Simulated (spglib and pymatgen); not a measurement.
**Na5SiP3 in P2₁/c**

Space group P2₁/c (No. 14); a = 7.877 Å, b = 7.275 Å, c = 15.167 Å, α = 90.00°, β = 120.74°, γ = 90.00°

```json
[
 {"atom": "Na", "site": "4e", "symmetry": "1", "x": "0.5549", "y": "0.0073", "z": "0.2430"},
 {"atom": "Na", "site": "4e", "symmetry": "1", "x": "0.0871", "y": "0.9842", "z": "0.4120"},
 {"atom": "Na", "site": "4e", "symmetry": "1", "x": "0.2575", "y": "0.4712", "z": "0.4186"},
 {"atom": "Na", "site": "4e", "symmetry": "1", "x": "0.1624", "y": "0.1537", "z": "0.2415"},
 {"atom": "Na", "site": "4e", "symmetry": "1", "x": "0.1593", "y": "0.8367", "z": "0.0813"},
 {"atom": "Si", "site": "4e", "symmetry": "1", "x": "0.5114", "y": "0.3608", "z": "0.0837"},
 {"atom": "P", "site": "4e", "symmetry": "1", "x": "0.2409", "y": "0.2413", "z": "0.0795"},
 {"atom": "P", "site": "4e", "symmetry": "1", "x": "0.2020", "y": "0.7698", "z": "0.2785"},
 {"atom": "P", "site": "4e", "symmetry": "1", "x": "0.5187", "y": "0.1799", "z": "0.4346"}
]
```

Question: List all atoms of the conventional cell.

Answer: 36 atoms, in fractional coordinates:

| atom | x | y | z |
|---|---|---|---|
| Na | 0.4451 | 0.5073 | 0.2570 |
| Na | 0.4451 | 0.9927 | 0.7570 |
| Na | 0.5549 | 0.0073 | 0.2430 |
| Na | 0.5549 | 0.4927 | 0.7430 |
| Na | 0.0871 | 0.5158 | 0.9120 |
| Na | 0.0871 | 0.9842 | 0.4120 |
| Na | 0.9129 | 0.0158 | 0.5880 |
| Na | 0.9129 | 0.4842 | 0.0880 |
| Na | 0.2575 | 0.0288 | 0.9186 |
| Na | 0.2575 | 0.4712 | 0.4186 |
| Na | 0.7425 | 0.5288 | 0.5814 |
| Na | 0.7425 | 0.9712 | 0.0814 |
| Na | 0.1624 | 0.1537 | 0.2415 |
| Na | 0.1624 | 0.3463 | 0.7415 |
| Na | 0.8376 | 0.6537 | 0.2585 |
| Na | 0.8376 | 0.8463 | 0.7585 |
| Na | 0.1593 | 0.6633 | 0.5813 |
| Na | 0.1593 | 0.8367 | 0.0813 |
| Na | 0.8407 | 0.1633 | 0.9187 |
| Na | 0.8407 | 0.3367 | 0.4187 |
| Si | 0.4886 | 0.6392 | 0.9163 |
| Si | 0.4886 | 0.8608 | 0.4163 |
| Si | 0.5114 | 0.1392 | 0.5837 |
| Si | 0.5114 | 0.3608 | 0.0837 |
| P | 0.2409 | 0.2413 | 0.0795 |
| P | 0.2409 | 0.2587 | 0.5795 |
| P | 0.7591 | 0.7413 | 0.4205 |
| P | 0.7591 | 0.7587 | 0.9205 |
| P | 0.2020 | 0.7302 | 0.7785 |
| P | 0.2020 | 0.7698 | 0.2785 |
| P | 0.7980 | 0.2302 | 0.7215 |
| P | 0.7980 | 0.2698 | 0.2215 |
| P | 0.4813 | 0.6799 | 0.0654 |
| P | 0.4813 | 0.8201 | 0.5654 |
| P | 0.5187 | 0.1799 | 0.4346 |
| P | 0.5187 | 0.3201 | 0.9346 |

Structure: Materials Project mp-5929, relaxed with DFT. Analysis: spglib and pymatgen, 0.01 Å.
